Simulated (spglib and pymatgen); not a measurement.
**Li2VCrO4 structure problem**

This cell was written in a non-standard basis with a shifted origin.

```xyz
8
Lattice="0.0000 -2.9677 0.0000 4.1251 1.4839 5.0758 -0.8343 2.9677 5.0758" Properties=species:S:1:pos:R:3 pbc="T T T"
Cr     0.7143    -0.3398     0.9874
Li     2.1468     1.1440     7.2946
Li     2.5726    -0.3398     4.8319
O      1.5338    -0.3398     2.8601
O      1.1184     1.1440     5.4341
O      3.6010    -0.3398     6.6923
O      3.1855     1.1440     9.2664
V      0.2971     1.1440     3.5253
```

What is the symmetry of this crystal? Give space group, standard cell and sites.

Monoclinic, point group 2/m, Pearson symbol mS16; the primitive cell holds 8 atoms. Sites, in one of the equivalent choices of origin:

Space group C2/m (No. 12); a = 9.919 Å, b = 2.968 Å, c = 5.144 Å, α = 90.00°, β = 99.33°, γ = 90.00°

```tsv
atom	site	symmetry	x	y	z
Li	4i	m	0.2511	0.0000	0.2574
V	2b	2/m	0.0000	0.5000	0.0000
Cr	2c	2/m	0.5000	0.5000	0.5000
O	4i	m	0.1137	0.0000	0.8689
O	4i	m	0.6144	0.0000	0.3761
```

Coordinates from mp-755540 of the Materials Project (computed, not measured). By spglib and pymatgen, symprec 0.01 Å.
